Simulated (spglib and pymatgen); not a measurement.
Space group P-1 (No. 2); a = 5.372 Å, b = 8.025 Å, c = 8.298 Å, α = 64.34°, β = 72.91°, γ = 86.20°

| atom | site | symmetry | x | y | z |
|---|---|---|---|---|---|
| Sm | 2i | 1 | 0.0897 | 0.2511 | 0.0160 |
| Co | 1b | -1 | 0.0000 | 0.0000 | 0.5000 |
| Te | 2i | 1 | 0.5210 | 0.2680 | 0.3413 |
| S | 2i | 1 | 0.2248 | 0.7539 | 0.2514 |
| O | 2i | 1 | 0.0839 | 0.5968 | 0.2582 |
| O | 2i | 1 | 0.1237 | 0.7769 | 0.4257 |
| O | 2i | 1 | 0.5082 | 0.7259 | 0.2177 |
| O | 2i | 1 | 0.1776 | 0.9224 | 0.0878 |
| O | 2i | 1 | 0.7508 | 0.4340 | 0.1075 |
| O | 2i | 1 | 0.2794 | 0.1898 | 0.2554 |
| O | 2i | 1 | 0.7531 | 0.0769 | 0.3357 |

Do the factor-group analysis of the Γ-point phonons.

Point group -1, 21 atoms in the primitive cell, 63 modes. Γ = 30Ag + 33Au. Acoustic: 3Au. IR active: 30Au. Raman active: 30Ag. Silent: none. (Labels as in phonopy's character tables, standard setting.)

Structure: Materials Project mp-1190452, relaxed with DFT. Analysis: spglib and pymatgen, 0.01 Å.
